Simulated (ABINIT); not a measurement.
ABINIT 10.0.3, DFT, PBE, plane waves, JTH v2.0 PBE PAW: LiMg3 (from the phase in space group 221, mp-1094670), 4 atoms. Basis and mesh were picked for this test and aren't claimed converged.

```
Quantity                                                           Result
----------------------------------------  -------------------------------
cell                                      4.41, 4.41, 4.41 Å; 90, 90, 90°
task                                                                  scf
ecut                                                                15 Ha
pawecutdg                                                           30 Ha
nband                                                                  24
k mesh (ngkpt)                                                      6×6×6
shiftk                                                              0×0×0
nstep                                                                 100
tolvrs                                                              1e-09
occopt                                                                  3
tsmear                                                           0.005 Ha
prtwf                                                                   0
prtden                                                                  0
paral_kgb                                                               1
ranks over k-points and spins (np_spkpt)                                2
ranks over bands (npband)                                               1
ranks over FFT planes (npfft)                                           1
bands a rank in one block (bandpp)                                     24
wfoptalg                                                              114
nline                                                         4 (default)
kptopt                                                        1 (default)
k-points after symmetry                                                20
bands                                                                  24
symmetry operations                                                    48
```

Settings of this run: dielng = 1.07748, diemix = 0.2, diemac = 1e+06, npulayit = 7, iscf = 17, iprcel = 0; 2 ranks.

```tsv
iteration	deltaE (Ha)	residm	nres2
1	-1.983E+02	8.789E-05	4.399E-01
2	6.324E-03	2.040E-05	2.967E-01
3	9.606E-03	2.009E-05	8.390E-02
4	1.043E-03	3.307E-07	3.195E-03
5	9.328E-05	8.757E-08	1.095E-03
6	-1.924E-07	1.770E-06	2.787E-04
7	-1.967E-05	1.198E-07	1.891E-04
8	-1.136E-05	9.371E-06	1.069E-04
9	-8.077E-06	6.755E-07	6.069E-05
10	-5.179E-06	6.216E-07	3.883E-05
11	-3.289E-06	3.337E-07	2.474E-05
12	-2.122E-06	5.796E-07	1.580E-05
13	-1.359E-06	1.813E-07	1.012E-05
14	-8.717E-07	1.088E-06	6.480E-06
15	-5.567E-07	1.028E-07	4.155E-06
16	-3.556E-07	6.390E-07	2.666E-06
17	-2.273E-07	6.954E-08	1.696E-06
18	-1.455E-07	4.715E-07	1.086E-06
19	-9.304E-08	6.223E-08	6.941E-07
20	-5.946E-08	2.471E-07	4.441E-07
21	-3.804E-08	5.994E-08	2.842E-07
22	-2.434E-08	1.124E-07	1.819E-07
23	-1.557E-08	7.038E-08	1.164E-07
24	-9.931E-09	1.105E-07	7.455E-08
25	-6.352E-09	1.094E-07	4.775E-08
26	-4.054E-09	1.240E-07	3.060E-08
27	-2.578E-09	1.632E-07	1.954E-08
28	-1.645E-09	7.701E-08	1.250E-08
29	-1.048E-09	1.848E-07	8.000E-09
30	-6.674E-10	9.024E-08	5.119E-09
31	-4.222E-10	2.433E-07	3.277E-09
32	-2.672E-10	7.062E-08	2.097E-09
33	-1.682E-10	6.037E-07	1.342E-09
34	-1.063E-10	7.726E-08	8.590E-10
```

It converged after 34 SCF iterations.

Q: The cycle is slow. Which setting should be changed?

A: One answer among several that fit: diemix = 0.7 (default) (8 SCF iterations), all else kept. The other changes of this size gave: diemix = 0.4 (16). The first change moves the result by: energy under 0.001 meV/atom, pressure under 0.001 GPa. Counts are of single runs.
